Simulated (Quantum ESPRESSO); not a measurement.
```yaml
crystal:
  lattice:
    - [0.00000, 3.96020, 4.08021]
    - [3.96020, 0.00000, 4.08021]
    - [3.96020, 3.96020, 0.00000]
  atoms:
    - { symbol: Sr, position: [0.25000, 0.25000, 0.25000] }
    - { symbol: Sr, position: [0.75000, 0.75000, 0.75000] }
    - { symbol: Nb, position: [0.00000, 0.00000, 0.00000] }
    - { symbol: Ga, position: [0.50000, 0.50000, 0.50000] }
    - { symbol: O, position: [0.74972, 0.25028, 0.25028] }
    - { symbol: O, position: [0.25028, 0.74972, 0.74972] }
    - { symbol: O, position: [0.25028, 0.74972, 0.25028] }
    - { symbol: O, position: [0.74972, 0.25028, 0.74972] }
    - { symbol: O, position: [0.24644, 0.24644, 0.75356] }
    - { symbol: O, position: [0.75356, 0.75356, 0.24644] }
```
The cell was made here from a computed Materials Project entry: strained by +2 % along the cube axis and by -1 % across it, atoms relaxed (PBE without dispersion, pw.x of a modified build of Quantum ESPRESSO, symmetry kept). The parent is Sr2NbGaO6 in Fm-3m; whether this form has been observed was not checked. Stability against distortions was not tested. The run has no spin polarisation.

A lattice sum over point charges, one formal value an element (Sr +2, Nb +5, Ga +3, O -2), with no Sternheimer factor, costs far less than a self-consistent run. Taken along the main axis of each site's self-consistent tensor, it gives:

| site | V along that axis, point charges (a.u.) |
|---|---|
| Sr (atoms 1, 2) | 0.000 |
| Nb (atom 3) | 0.007 |
| Ga (atom 4) | 0.019 |
| O1 (atoms 5, 6, 7, 8) | 0.209 |
| O2 (atoms 9, 10) | 0.181 |

### Question
How do the values of PBE PAW (JTH datasets; density from pw.x of Quantum ESPRESSO, gradients reconstructed from it by a script) compare?

### Answer
| site | Vzz, PAW (a.u.) | PAW over point charges |
|---|---|---|
| Sr | 0.037 | – |
| Nb | 0.256 | 36 |
| Ga | 0.397 | 21 |
| O1 | 0.362 | 1.7 |
| O2 | 0.342 | 1.9 |
  Cores are frozen. Against all-electron runs on small test molecules, this scheme's |Vzz| missed by −8 % on Ga, −2 to +6 % on O. Sr, Nb had no test against all-electron runs.
